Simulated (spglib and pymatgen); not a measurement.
## LiHfS$_{2}$: one structure

LiHfS2: trigonal, a = 3.5474 Å, b = 3.5474 Å, c = 19.5149 Å, α = 90.00°, β = 90.00°, γ = 120.00°.

Q: Give the spacings of the planes (-1 3 -1) and (023) and the angle between them.

A: d(-1 3 -1) = 1.159 Å, d(023) = 1.495 Å, angle between normals 25.3°; both lie in the zone [11 3 -2].

Q: Compute d for (3 2 -1) and (3 3 -1) and their interplanar angle.

A: d(3 2 -1) = 0.704 Å, d(3 3 -1) = 0.591 Å, angle between normals 6.6°; both lie in the zone [103].

Q: Give the spacings of the planes (3 -2 -1) and (2 0 -1) and the angle between them.

A: d(3 -2 -1) = 1.159 Å, d(2 0 -1) = 1.531 Å, angle between normals 40.8°; both lie in the zone [214].

Structure: Materials Project mp-1207212, relaxed with DFT. Worked out with spglib and pymatgen to 0.01 Å.
